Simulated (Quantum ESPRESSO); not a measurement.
# Quadrupole interaction in Rb₂NaYF₆ (changed cell)

```yaml
crystal:
  lattice:
    - [0.00000, 4.55856, 4.42316]
    - [4.55856, 0.00000, 4.42316]
    - [4.55856, 4.55856, 0.00000]
  atoms:
    - { symbol: Rb, position: [0.75000, 0.75000, 0.75000] }
    - { symbol: Rb, position: [0.25000, 0.25000, 0.25000] }
    - { symbol: Na, position: [0.50000, 0.50000, 0.50000] }
    - { symbol: Y, position: [0.00000, 0.00000, 0.00000] }
    - { symbol: F, position: [0.76043, 0.23957, 0.23957] }
    - { symbol: F, position: [0.23957, 0.76043, 0.76043] }
    - { symbol: F, position: [0.23957, 0.76043, 0.23957] }
    - { symbol: F, position: [0.76043, 0.23957, 0.76043] }
    - { symbol: F, position: [0.24456, 0.24456, 0.75544] }
    - { symbol: F, position: [0.75544, 0.75544, 0.24456] }
```
The cell was made here from a computed Materials Project entry: strained by -2 % along the cube axis and by +1 % across it, atoms relaxed (PBE without dispersion, pw.x of a modified build of Quantum ESPRESSO, symmetry kept). The parent is Rb2NaYF6 in Fm-3m; whether this form has been observed was not checked. Stability against distortions was not tested. The run has no spin polarisation.

Convention: |Vzz| is the largest principal value, η_Q = (Vxx − Vyy)/Vzz, |C_Q| = |eQVzz/h|. Cores are frozen. Against all-electron runs on small test molecules, this scheme's |Vzz| missed by −6 to +4 % (−29 % in KF) on F. Na, Y had no test against all-electron runs. Static lattice: thermal averaging is not included.

Quadrupole moments taken as inputs (sizes, barn, from the tables of PySCF and pymatgen): ⁸⁵Rb 0.276, ²³Na 0.104.

### Question
What do the calculations give at each independent site (field gradients by the PAW reconstruction of the field gradient on a scalar-relativistic PBE ground state (Quantum ESPRESSO, JTH datasets), 30 Ha, k-mesh 5×5×5 through Γ)?

### Answer
```tsv
site	site symmetry	Vzz (10²¹ V/m²)	η_Q	∣C_Q∣ (MHz)
Rb (atoms 1, 2)	-4m2	under 0.2	–	under 1.3 (⁸⁵Rb)
Na (atom 3)	4/mmm	-0.67	0.00	1.68 (²³Na)
Y (atom 4)	4/mmm	-1.42	0.00	–
F1 (atoms 5, 6, 7, 8)	m2m	0.88	0.33	–
F2 (atoms 9, 10)	4mm	0.63	0.00	–
```
